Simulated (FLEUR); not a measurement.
Input and output of a self-consistent single point for BaS (Fm-3m, 2 atoms in the cell) (FLEUR).

Computed with FLEUR with PBEsol, all-electron FLAPW (FLEUR), scalar-relativistic valence.

```
CELL_PARAMETERS angstrom
      0.00000     3.20458     3.20458
      3.20458     0.00000     3.20458
      3.20458     3.20458     0.00000
ATOMIC_POSITIONS crystal
  Ba 0.00000 0.00000 0.00000
  S  0.50000 0.50000 0.50000
```

Reference input (self-consistent single point, DFT, PBEsol, all-electron FLAPW (FLEUR), scalar-relativistic valence): Kmax = 4 1/bohr; GmaxXC = 20 1/bohr; xcFunctional = PBEs; jspins = 1; l_soc = F; mode = hist; fermiSmearingEnergy = 0.00073499 Htr; mesh (inpgen div1-3) = 3 3 3; inpgen gamma flag = false; Gmax = 20 1/bohr; numbands = 0; maxIterBroyd = 15. This run's input differs from it in these lines:

```diff
@@ -52,3 +52,3 @@
       <species name="Barium (Ba)" element="Ba" atomicNumber="56">
-         <mtSphere radius="2.66" gridPoints="879" logIncrement="0.015"/>
+         <mtSphere radius="2.66" gridPoints="439" logIncrement="0.03000"/>
          <atomicCutoffs lmax="7" lnonsphr="5"/>
@@ -67,3 +67,3 @@
       <species name="Sulfur (S)" element="S" atomicNumber="16">
-         <mtSphere radius="2.66" gridPoints="879" logIncrement="0.013"/>
+         <mtSphere radius="2.66" gridPoints="439" logIncrement="0.02600"/>
          <atomicCutoffs lmax="7" lnonsphr="5"/>
```

The program printed (abridged):

```
 Iteration:     1   Distance:       6.08349421 me/bohr^3
 Iteration:     2   Distance:       5.38213138 me/bohr^3
 Iteration:     3   Distance:       2.37191612 me/bohr^3
 Iteration:     4   Distance:       1.48343620 me/bohr^3
 Iteration:     5   Distance:       0.44611232 me/bohr^3
   [... 6 lines left out ...]
 Iteration:    12   Distance:       0.00023251 me/bohr^3
 Iteration:    13   Distance:       0.00002258 me/bohr^3
 Iteration:    14   Distance:       0.00001763 me/bohr^3
 Iteration:    15   Distance:       0.00000304 me/bohr^3
 Run finished successfully
 Stop message:
   Structural relaxation: Done

[file out, last iteration]
             iter=     16
[...]
          total density-effective poten   -1.4312676774E+04
          total charge density-energy d   -2.2017843744E+02
 Updated energy parameters for spin:           1
[...]
 fermi energy and band-weighting factors:

[...]
FERMIE:
          first approx. to ef    (T=0)  :   0.194818 htr   (energy of the highest occ. eigenvalue)
          number of occ. states  (T=0)  :         52
          first approx. to seigv (T=0)  : -30.220907 htr
          sum of weights of occ. states :  13.000000
          sum of semicore charge        :   0.000000 e
FERHIS:  Fermi-Energy by histogram:
          bandgap                     :   0.087674 htr
   [... lines left out ...]
          charge neutrality (T=0)     :   0.000000    (zero if the highest occ. eigenvalue is "entirely" occupied)
 Direct bandgap for spin            1 :    9.3162499680983335E-002  Htr
 ---->    free energy=                     -8534.8957310765 htr
   [... lines left out ...]
      extrapolation for T->0
 ---->    total electron energy=           -8534.8957310765 htr
 ***** TOTAL FORCES ON ATOMS *****
 TOTAL FORCE FOR ATOM TYPE=  1  X=  0.000   Y=  0.000   Z=  0.000
                       FX_TOT= 0.000000 FY_TOT= 0.000000 FZ_TOT= 0.000000
 TOTAL FORCE FOR ATOM TYPE=  2  X=  6.056   Y=  6.056   Z=  6.056
                       FX_TOT= 0.000000 FY_TOT= 0.000000 FZ_TOT= 0.000000
 Structural relaxation: Done
```

The run converged in 15 iterations. FLEUR gives forces in its relaxation mode, with a further iteration, so its stop message speaks of a relaxation. Against the reference run the free energy rises by 3.5 meV/atom and the gap on the mesh stays at 2.386 eV.

The starting cell has typed, rounded lattice constants, without a prior relaxation at this level. Its lattice was rescaled by up to half a per cent. Values depend on the basis (sphere radii, cutoffs, local orbitals), which need not be converged.

Cost on one core of a shared machine: roughly 40 s.
